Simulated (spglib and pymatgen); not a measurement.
Space group Pnma (No. 62); a = 18.6930 Å, b = 3.7718 Å, c = 6.6809 Å, α = β = γ = 90.00°

| atom | site | symmetry | x | y | z |
|---|---|---|---|---|---|
| Yb | 4c | .m. | 0.1432 | 0.2500 | 0.8776 |
| Si | 4c | .m. | 0.4150 | 0.2500 | 0.0836 |
| Si | 4c | .m. | 0.2373 | 0.2500 | 0.3788 |
| Si | 4c | .m. | 0.0753 | 0.7500 | 0.1545 |
| Ni | 4c | .m. | 0.2012 | 0.7500 | 0.1862 |
| Ni | 4c | .m. | 0.4946 | 0.2500 | 0.3684 |
| Ni | 4c | .m. | 0.0147 | 0.2500 | 0.6183 |
| Ni | 4c | .m. | 0.1148 | 0.2500 | 0.3552 |
| Ni | 4c | .m. | 0.2940 | 0.2500 | 0.0707 |

List all atoms of the conventional cell.

36 atoms, in fractional coordinates:

```csv
atom,x,y,z
Yb,0.1432,0.2500,0.8776
Yb,0.3568,0.7500,0.3776
Yb,0.6432,0.2500,0.6224
Yb,0.8568,0.7500,0.1224
Si,0.0850,0.7500,0.5836
Si,0.4150,0.2500,0.0836
Si,0.5850,0.7500,0.9164
Si,0.9150,0.2500,0.4164
Si,0.2373,0.2500,0.3788
Si,0.2627,0.7500,0.8788
Si,0.7373,0.2500,0.1212
Si,0.7627,0.7500,0.6212
Si,0.0753,0.7500,0.1545
Si,0.4247,0.2500,0.6545
Si,0.5753,0.7500,0.3455
Si,0.9247,0.2500,0.8455
Ni,0.2012,0.7500,0.1862
Ni,0.2988,0.2500,0.6862
Ni,0.7012,0.7500,0.3138
Ni,0.7988,0.2500,0.8138
Ni,0.0054,0.7500,0.8684
Ni,0.4946,0.2500,0.3684
Ni,0.5054,0.7500,0.6316
Ni,0.9946,0.2500,0.1316
Ni,0.0147,0.2500,0.6183
Ni,0.4853,0.7500,0.1183
Ni,0.5147,0.2500,0.8817
Ni,0.9853,0.7500,0.3817
Ni,0.1148,0.2500,0.3552
Ni,0.3852,0.7500,0.8552
Ni,0.6148,0.2500,0.1448
Ni,0.8852,0.7500,0.6448
Ni,0.2060,0.7500,0.5707
Ni,0.2940,0.2500,0.0707
Ni,0.7060,0.7500,0.9293
Ni,0.7940,0.2500,0.4293
```

Coordinates from mp-1201820 of the Materials Project (computed, not measured). (spglib and pymatgen; tolerance 0.01 Å.)
